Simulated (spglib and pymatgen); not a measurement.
Simulated powder pattern, Cu Kα1, λ = 1.54056 Å (kinematic, ideal powder, no thermal factors, no anomalous dispersion; the 14 strongest lines at most, above 1 %, up to 2θ = 90°):

```tsv
2θ (°)	I/Imax (%)
10.85	25
26.60	13
27.03	100
31.85	9.2
34.96	6.9
41.96	23
44.46	19
47.22	17
48.01	16
53.87	14
55.72	6.3
58.00	11
67.79	5.8
75.78	5.8
```

Q: Which structure gives this pattern?
A. RbFe2Te3, Cmcm (No. 63), a = 10.2588 Å, b = 13.3939 Å, c = 5.6144 Å, α = β = γ = 90.00°
B. RbFeCl4, Pnma (No. 62), a = 11.2984 Å, b = 7.1018 Å, c = 9.3013 Å, α = β = γ = 90.00°
C. RbMnTe2, I-4m2 (No. 119), a = b = 4.3936 Å, c = 14.7691 Å, α = β = γ = 90.00°
D. RbFeI4, P2₁/c (No. 14), a = 7.3584 Å, b = 18.2149 Å, c = 8.3447 Å, α = γ = 90.00°, β = 107.58°

A: A, RbFe2Te3, Cmcm (No. 63), a = 10.2588 Å, b = 13.3939 Å, c = 5.6144 Å, α = β = γ = 90.00°

Other candidates: RbMnTe2, DFT-relaxed, Materials Project mp-10287; RbFeCl4, DFT-relaxed, Materials Project mp-504968; RbFeI4, DFT-relaxed, Materials Project mp-1209403.

Structure: Materials Project mp-15121, relaxed with DFT. By spglib and pymatgen, symprec 0.01 Å.
